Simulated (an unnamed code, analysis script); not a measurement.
# Easy axis and orbital moments of ThCo5

Which way do the moments of ThCo5 point, and how firm is the answer?

Main program and level: unnamed code; PBE, PAW set soft_2.

Most raw output is cut from this account.

## 1. Starting point

It takes space group P6/mmm (No. 191, hexagonal). Conventional cell: a = 4.999 Å, b = 4.999 Å, c = 4.002 Å, α = 90.00°, β = 90.00°, γ = 120.00°. Nearest to Th lie 18 Co at 2.89 to 3.20 Å. Nearest to Co lie 8 Co at 2.47 to 2.50 Å and 4 Th at 3.20 Å. Co has 9 Co at 2.47 to 2.89 Å and 3 Th at 2.89 Å nearest. Farther neighbours are not listed.

The cell of this run holds 6 atoms, 5 of them with a starting moment; values «a cell» refer to the cell of the run in question.

## 2. Collinear start 1: ferro +++++

The order that a run ends on hangs on its start, so several orders are typed and the lowest is carried on.

File input.yaml:

```yaml
crystal:
  lattice:
    - [4.999, 0.0, 0.0]
    - [-2.4995, 4.3292609935, 0.0]
    - [0.0, 0.0, 4.0015]
  atoms:
    - { symbol: Th, position: [0.0, 0.0, 0.0] }
    - { symbol: Co, position: [0.5, 0.0, 0.5], spin: 2.0 }
    - { symbol: Co, position: [0.5, 0.5, 0.5], spin: 2.0 }
    - { symbol: Co, position: [0.0, 0.5, 0.5], spin: 2.0 }
    - { symbol: Co, position: [0.3333333333, 0.6666666667, 0.0], spin: 2.0 }
    - { symbol: Co, position: [0.6666666667, 0.3333333333, 0.0], spin: 2.0 }
magnetization:
  spin_polarized: true
kpoints:
  mp_grid: { grid: [6, 6, 6] }
hamiltonian:
  xc: pbe
scf:
  occupations: { method: fermi_dirac, width: 0.03 }
  max_iter: 120
  convergence: { dr2_threshold: 1.0e-08 }
  lower_state_search: "off"
output:
  write_density: true
  write_potential: true
  elf: true
  volumetric_format: npy
```

On the command line:

```bash
> dft run input.yaml --threads 1 --pin off --max-ram 2048MiB --backend cpu --events-out ev --progress --plain --runs-dir out
```

Wall time 29 s (1 thread of Arm Neoverse V2, shared host); peak memory 0.5 GiB.

It ends ferromagnetic on the main sites, with smaller opposed moments on others, with 1.46 μB on the largest site.

## 3. Collinear start 2: ferri ++-+-

input.yaml, the sections that differ from step 2:

```yaml
crystal:
  lattice:
    - [4.999, 0.0, 0.0]
    - [-2.4995, 4.3292609935, 0.0]
    - [0.0, 0.0, 4.0015]
  atoms:
    - { symbol: Th, position: [0.0, 0.0, 0.0] }
    - { symbol: Co, position: [0.5, 0.0, 0.5], spin: 2.0 }
    - { symbol: Co, position: [0.5, 0.5, 0.5], spin: 2.0 }
    - { symbol: Co, position: [0.0, 0.5, 0.5], spin: -2.0 }
    - { symbol: Co, position: [0.3333333333, 0.6666666667, 0.0], spin: 2.0 }
    - { symbol: Co, position: [0.6666666667, 0.3333333333, 0.0], spin: -2.0 }
# magnetization, kpoints, hamiltonian, scf: as in step 2
# output: removed
```

Wall time 9.1 min (1 thread); peak memory 0.63 GiB.

The run ended without a converged, accepted state, and no result is taken from it.

## 4. Collinear start 3: ferri ++---

The density is converged from the given moments; the state reached depends on that start.

Changes to input.yaml since step 3:

```diff
@@ -10,3 +10,3 @@
     - { symbol: Co, position: [0.0, 0.5, 0.5], spin: -2.0 }
-    - { symbol: Co, position: [0.3333333333, 0.6666666667, 0.0], spin: 2.0 }
+    - { symbol: Co, position: [0.3333333333, 0.6666666667, 0.0], spin: -2.0 }
     - { symbol: Co, position: [0.6666666667, 0.3333333333, 0.0], spin: -2.0 }
```

It took 4.1 min on 1 thread; peak memory 0.66 GiB.

It ends ferromagnetic on the main sites, with smaller opposed moments on others, with 1.46 μB on the largest site.

## 5. The collinear states

```csv
typed order,atoms,final state,energy (meV/atom),largest moment (μB)
ferro +++++,6,"ferromagnetic, small opposed moments",0.00,1.46
ferri ++---,6,"ferromagnetic, small opposed moments",0.00,1.46
```

The session goes on from the lowest state with moments found, typed ferro +++++.

Spin moment in the atom's sphere by atom:

```csv
atom,spin moment in the atom's sphere (μB)
Th1,-0.21
Co2,1.46
Co3,1.46
Co4,1.46
Co5,1.34
Co6,1.34
```

Tables count atoms from 1; parts of the log count from 0.

## 6. Denser mesh

Levels at the Fermi energy are partly filled, so moments and energy differences can hang on the k-mesh, and the state is solved again on a denser one.

input.yaml, the sections that differ from step 4:

```yaml
crystal:
  lattice:
    - [4.999, 0.0, 0.0]
    - [-2.4995, 4.3292609935, 0.0]
    - [0.0, 0.0, 4.0015]
  atoms:
    - { symbol: Th, position: [0.0, 0.0, 0.0] }
    - { symbol: Co, position: [0.5, 0.0, 0.5], spin: 1.46 }
    - { symbol: Co, position: [0.5, 0.5, 0.5], spin: 1.46 }
    - { symbol: Co, position: [0.0, 0.5, 0.5], spin: 1.46 }
    - { symbol: Co, position: [0.3333333333, 0.6666666667, 0.0], spin: 1.34 }
    - { symbol: Co, position: [0.6666666667, 0.3333333333, 0.0], spin: 1.34 }
kpoints:
  mp_grid: { grid: [9, 9, 10] }
basis:
  ecutwfc: 420.0
checkpoint:
  read: start
  write: ck
  compress: false
  write_wavefunctions: false
  write_every: 100000
# magnetization, hamiltonian, scf: as in step 4
```

On the command line:

```bash
> dft run input.yaml --threads 4 --pin off --max-ram 8192MiB --backend cpu --events-out ev --progress --plain --runs-dir out
```

The job ended after 12 s (4 threads; peak memory 0.81 GiB; 45 s of CPU time).

Spin moment in the atom's sphere by atom:

```csv
atom,spin moment in the atom's sphere (μB)
Th1,-0.21
Co2,1.47
Co3,1.47
Co4,1.47
Co5,1.36
Co6,1.36
```

The run ends ferromagnetic on the main sites, with smaller opposed moments on others, with a net moment of 6.35 μB a cell.

The folder named start holds the saved collinear state.

## 7. Moments along [001], mesh 7×7×7

Spin–orbit coupling ties the moments to the lattice. One self-consistent run is made for each direction, alike in all else, and the energies are subtracted.

input.yaml, the sections that differ from step 6:

```yaml
crystal:
  lattice:
    - [4.999, 0.0, 0.0]
    - [-2.4995, 4.3292609935, 0.0]
    - [0.0, 0.0, 4.0015]
  atoms:
    - { symbol: Th, position: [0.0, 0.0, 0.0] }
    - { symbol: Co, position: [0.5, 0.0, 0.5], spin: 1.47, spin_axis: [0.0, 0.0, 1.0] }
    - { symbol: Co, position: [0.5, 0.5, 0.5], spin: 1.47, spin_axis: [0.0, 0.0, 1.0] }
    - { symbol: Co, position: [0.0, 0.5, 0.5], spin: 1.47, spin_axis: [0.0, 0.0, 1.0] }
    - { symbol: Co, position: [0.3333333333, 0.6666666667, 0.0], spin: 1.36, spin_axis: [0.0, 0.0, 1.0] }
    - { symbol: Co, position: [0.6666666667, 0.3333333333, 0.0], spin: 1.36, spin_axis: [0.0, 0.0, 1.0] }
kpoints:
  mp_grid: { grid: [7, 7, 7] }
magnetization:
  noncollinear: true
  spin_orbit: true
output:
  hubbard: { sites: [{ species: Co, l: d }] }
# hamiltonian, scf, basis, checkpoint: as in step 6
```

On the command line:

```bash
> dft run input.yaml --threads 1 --pin off --max-ram 2048MiB --backend cpu --events-out ev --progress --plain --runs-dir out
```

Wall time 2.3 min (1 thread); peak memory 1.1 GiB.

It ends ferromagnetic, with 1.48 μB on the largest site. The orbital moment of Co no. 2 has a size of 0.13 μB.

Orbital moment of the d or f shell by atom:

```csv
atom,x (μB),y (μB),z (μB),size
Co2,0.000,0.000,0.132,0.132
Co3,0.000,0.000,0.132,0.132
Co4,0.000,0.000,0.132,0.132
Co5,0.000,0.000,0.153,0.153
Co6,0.000,0.000,0.153,0.153
```

## 8. Moments along [100], mesh 7×7×7

input.yaml, the sections that differ from step 7:

```yaml
crystal:
  lattice:
    - [4.999, 0.0, 0.0]
    - [-2.4995, 4.3292609935, 0.0]
    - [0.0, 0.0, 4.0015]
  atoms:
    - { symbol: Th, position: [0.0, 0.0, 0.0] }
    - { symbol: Co, position: [0.5, 0.0, 0.5], spin: 1.47, spin_axis: [1.0, 0.0, 0.0] }
    - { symbol: Co, position: [0.5, 0.5, 0.5], spin: 1.47, spin_axis: [1.0, 0.0, 0.0] }
    - { symbol: Co, position: [0.0, 0.5, 0.5], spin: 1.47, spin_axis: [1.0, 0.0, 0.0] }
    - { symbol: Co, position: [0.3333333333, 0.6666666667, 0.0], spin: 1.36, spin_axis: [1.0, 0.0, 0.0] }
    - { symbol: Co, position: [0.6666666667, 0.3333333333, 0.0], spin: 1.36, spin_axis: [1.0, 0.0, 0.0] }
# kpoints, hamiltonian, scf, basis, magnetization, output, checkpoint: as in step 7
```

The job ended after 7.6 min (1 thread; peak memory 1.4 GiB).

It ends ferromagnetic, with 1.48 μB on the largest site, 1.60 meV from the first direction. The orbital moment of Co no. 2 has a size of 0.094 μB.

## 9. Moments along [120], mesh 7×7×7

input.yaml, the sections that differ from step 8:

```yaml
crystal:
  lattice:
    - [4.999, 0.0, 0.0]
    - [-2.4995, 4.3292609935, 0.0]
    - [0.0, 0.0, 4.0015]
  atoms:
    - { symbol: Th, position: [0.0, 0.0, 0.0] }
    - { symbol: Co, position: [0.5, 0.0, 0.5], spin: 1.47, spin_axis: [0.0, 1.0, 0.0] }
    - { symbol: Co, position: [0.5, 0.5, 0.5], spin: 1.47, spin_axis: [0.0, 1.0, 0.0] }
    - { symbol: Co, position: [0.0, 0.5, 0.5], spin: 1.47, spin_axis: [0.0, 1.0, 0.0] }
    - { symbol: Co, position: [0.3333333333, 0.6666666667, 0.0], spin: 1.36, spin_axis: [0.0, 1.0, 0.0] }
    - { symbol: Co, position: [0.6666666667, 0.3333333333, 0.0], spin: 1.36, spin_axis: [0.0, 1.0, 0.0] }
# kpoints, hamiltonian, scf, basis, magnetization, output, checkpoint: as in step 8
```

It took 7.7 min on 1 thread; peak memory 1.4 GiB.

It ends ferromagnetic, with 1.48 μB on the largest site, 1.61 meV from the first direction. The orbital moment of Co no. 2 has a size of 0.14 μB.

## 10. Moments along [001], mesh 9×9×10

The anisotropy is a small difference of large sums over k, so the mesh is changed to 9×9×10.

input.yaml, the sections that differ from step 9:

```yaml
crystal:
  lattice:
    - [4.999, 0.0, 0.0]
    - [-2.4995, 4.3292609935, 0.0]
    - [0.0, 0.0, 4.0015]
  atoms:
    - { symbol: Th, position: [0.0, 0.0, 0.0] }
    - { symbol: Co, position: [0.5, 0.0, 0.5], spin: 1.47, spin_axis: [0.0, 0.0, 1.0] }
    - { symbol: Co, position: [0.5, 0.5, 0.5], spin: 1.47, spin_axis: [0.0, 0.0, 1.0] }
    - { symbol: Co, position: [0.0, 0.5, 0.5], spin: 1.47, spin_axis: [0.0, 0.0, 1.0] }
    - { symbol: Co, position: [0.3333333333, 0.6666666667, 0.0], spin: 1.36, spin_axis: [0.0, 0.0, 1.0] }
    - { symbol: Co, position: [0.6666666667, 0.3333333333, 0.0], spin: 1.36, spin_axis: [0.0, 0.0, 1.0] }
kpoints:
  mp_grid: { grid: [9, 9, 10] }
# hamiltonian, scf, basis, magnetization, output, checkpoint: as in step 9
```

Wall time 5.4 min (1 thread); peak memory 1.5 GiB.

It ends ferromagnetic, with 1.47 μB on the largest site. The orbital moment of Co no. 2 has a size of 0.13 μB.

The spin–orbit runs not shown (4) differ from those above in the direction alone.

## 11. Another try

A test of how the program answers to a changed input.

Changes to input.yaml since step 10:

```diff
@@ -13,3 +13,3 @@
 kpoints:
-  mp_grid: { grid: [9, 9, 10] }
+  mp_grid: { grid: [7, 7, 7] }
 hamiltonian:
@@ -18,3 +18,3 @@
   occupations: { method: fermi_dirac, width: 0.03 }
-  max_iter: 120
+  max_iter: 80
   convergence: { dr2_threshold: 1.0e-08 }
@@ -26,9 +26,4 @@
   spin_orbit: true
+  magnetic_field: 300
 output:
   hubbard: { sites: [{ species: Co, l: d }] }
-checkpoint:
-  read: start
-  write: ck
-  compress: false
-  write_wavefunctions: false
-  write_every: 100000
```

On the command line:

```bash
> dft run input.yaml --threads 4 --pin off --max-ram 8192MiB --backend cpu --events-out ev --progress --plain --runs-dir out
```

It took 0.02 s on 4 threads; peak memory 0.031 GiB.

The run ended with an error.

The program's message: “Error: inconsistent input (magnetization.magnetic_field, magnetization.noncollinear): is one number, which names no direction under noncollinear: true — type the three Cartesian components in T, for e …”

The change that led to it: magnetization = {"magnetic_field": 300}.

## 12. Side runs that gave no result

| changed | outcome |
| --- | --- |
| none (memory cap of the command) | refused or stopped by the program |
| scf.mixing | cut off at the time limit |

## 13. Levels side by side

Moments typed 45 degrees from [001] turned away from that direction in at least one run, so that direction is left out.

Directions (Cartesian, up to a sign that does not matter): [001] = (0, 0, 1); [100] = (1, 0, 0); [120] = (0, 1, 0).

Energies by direction:

```csv
method,basis,mesh,smearing (eV),E [001] (meV/cell),E [100] (meV/cell),E [120] (meV/cell),cost of the runs that converged (core minutes)
self-consistent,PAW,7x7x7,0.03,0,1.605,1.605,32.94
self-consistent,PAW,9x9x10,0.03,0,1.414,1.415,64.09
```

Atoms are numbered from 1 in the order of the input (the log counts from 0); those that repeat these sizes, with either sign, are left out. Spin and orbital moments of the d and f shells:

```csv
method,basis,mesh,direction,atom,shell spin along it (μB),orbital moment along it (μB)
self-consistent,PAW,7x7x7,[001],Co no. 2,1.498,0.1318
self-consistent,PAW,7x7x7,[001],Co no. 5,1.366,0.1531
self-consistent,PAW,7x7x7,[100],Co no. 2,1.497,0.0942
self-consistent,PAW,7x7x7,[100],Co no. 3,1.497,0.1318
self-consistent,PAW,7x7x7,[100],Co no. 5,1.367,0.0996
self-consistent,PAW,7x7x7,[120],Co no. 2,1.497,0.1446
self-consistent,PAW,7x7x7,[120],Co no. 3,1.497,0.1066
self-consistent,PAW,7x7x7,[120],Co no. 5,1.367,0.0996
self-consistent,PAW,9x9x10,[001],Co no. 2,1.494,0.1316
self-consistent,PAW,9x9x10,[001],Co no. 5,1.367,0.151
self-consistent,PAW,9x9x10,[100],Co no. 2,1.495,0.0938
self-consistent,PAW,9x9x10,[100],Co no. 3,1.494,0.1301
self-consistent,PAW,9x9x10,[100],Co no. 5,1.367,0.1002
self-consistent,PAW,9x9x10,[120],Co no. 2,1.494,0.1423
self-consistent,PAW,9x9x10,[120],Co no. 3,1.495,0.1058
self-consistent,PAW,9x9x10,[120],Co no. 5,1.367,0.1001
```

## 14. Outcome

```json
{
 "easy direction among those tried, spin–orbit part": "[001]",
 "hardest less easiest direction, mesh 9x9x10": "1.41 meV a cell of 6 atoms",
 "orbital moment of Co no. 2 along its axis, moments [001]": "0.132 μB"
}
```

In words: The easy direction among those tried is [001], by 1.41 meV a cell against the hardest one tried, on the mesh 9x9x10. The meshes agree on the spin–orbit part's easy direction. E([100]) − E([001]) runs from 1.41 to 1.60 meV over the levels, while their cost spans 33 to 64 core minutes. On Co no. 2 the orbital moment's part along the typed axis, for moments [001], is parallel to the spin, 8.8 % of it; semilocal functionals tend to give orbital moments of 3d atoms too small. Only a few collinear orders of small cells were compared at the start, and the real order can be another. Magnetic dipole terms are not in these energies. Point dipoles of the size of the site spins, for a spherical sample, add 0.046 meV for «[100]» and 0.046 meV for «[120]» against «[001]», which leaves the lowest direction as it is. Energies are free energies at a smearing of 0.03 eV, and with partly filled levels differences shift, at times strongly, as the smearing goes to zero. In doubt: the program's search for lower states was switched off, so a lower magnetic state than those reached may exist.

[Logs and program files are shortened in this print: banners, set-up blocks, solver, clock and traceback lines can be left out without a mark of their own.]

[Logs are printed without paths, hosts, clocks, repeated set-up lines and the standing remarks that a program may print on its own settings, such as how far it seeks lower states.]

[Hosts, paths, dates, database ids (printed as entryN), source tags and the programs' standing remarks are cut or masked in the printed files.]
